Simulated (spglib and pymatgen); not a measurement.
Space group Pnma (No. 62); a = 6.6073 Å, b = 4.0443 Å, c = 7.5425 Å, α = 90.00°, β = 90.00°, γ = 90.00°

| atom | site | symmetry | x | y | z |
|---|---|---|---|---|---|
| Zr | 4c | .m. | 0.0194 | 0.2500 | 0.1872 |
| Ge | 4c | .m. | 0.2291 | 0.7500 | 0.3829 |
| Ir | 4c | .m. | 0.1511 | 0.2500 | 0.5658 |

### Question
How many optical modes are there at Γ, of which symmetry, and which show in IR and Raman spectra?

### Answer
Point group mmm, 12 atoms in the primitive cell, 36 modes. Γ = 6Ag + 3B1g + 6B2g + 3B3g + 3Au + 6B1u + 3B2u + 6B3u. Acoustic: B1u + B2u + B3u. IR active: 5B1u + 2B2u + 5B3u. Raman active: 6Ag + 3B1g + 6B2g + 3B3g. Silent: 3Au. (Labels as in phonopy's character tables, standard setting.)

Coordinates from mp-1095472 of the Materials Project (computed, not measured). Analysis: spglib and pymatgen, 0.01 Å.
